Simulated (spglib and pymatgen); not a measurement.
Space group P2₁/c (No. 14); a = 5.564 Å, b = 5.781 Å, c = 9.649 Å, α = γ = 90.00°, β = 124.58°

```csv
atom,site,symmetry,x,y,z
Li,2b,-1,0.5000,0.5000,0.5000
La,4e,1,0.2650,0.0525,0.2531
Re,2c,-1,0.0000,0.0000,0.5000
O,4e,1,0.2391,0.7816,0.0496
O,4e,1,0.3339,0.3057,0.0445
O,4e,1,0.1534,0.4745,0.2413
```

**Question.** Generate every atomic position in the conventional cell.

**Answer.** 20 atoms, in fractional coordinates:

| atom | x | y | z |
|---|---|---|---|
| Li | 0.5000 | 0.0000 | 0.0000 |
| Li | 0.5000 | 0.5000 | 0.5000 |
| La | 0.2650 | 0.0525 | 0.2531 |
| La | 0.2650 | 0.4475 | 0.7531 |
| La | 0.7350 | 0.5525 | 0.2469 |
| La | 0.7350 | 0.9475 | 0.7469 |
| Re | 0.0000 | 0.0000 | 0.5000 |
| Re | 0.0000 | 0.5000 | 0.0000 |
| O | 0.2391 | 0.7184 | 0.5496 |
| O | 0.2391 | 0.7816 | 0.0496 |
| O | 0.7609 | 0.2184 | 0.9504 |
| O | 0.7609 | 0.2816 | 0.4504 |
| O | 0.3339 | 0.1943 | 0.5445 |
| O | 0.3339 | 0.3057 | 0.0445 |
| O | 0.6661 | 0.6943 | 0.9555 |
| O | 0.6661 | 0.8057 | 0.4555 |
| O | 0.1534 | 0.0255 | 0.7413 |
| O | 0.1534 | 0.4745 | 0.2413 |
| O | 0.8466 | 0.5255 | 0.7587 |
| O | 0.8466 | 0.9745 | 0.2587 |

Structure: Materials Project mp-1190023, relaxed with DFT. By spglib and pymatgen, symprec 0.01 Å.
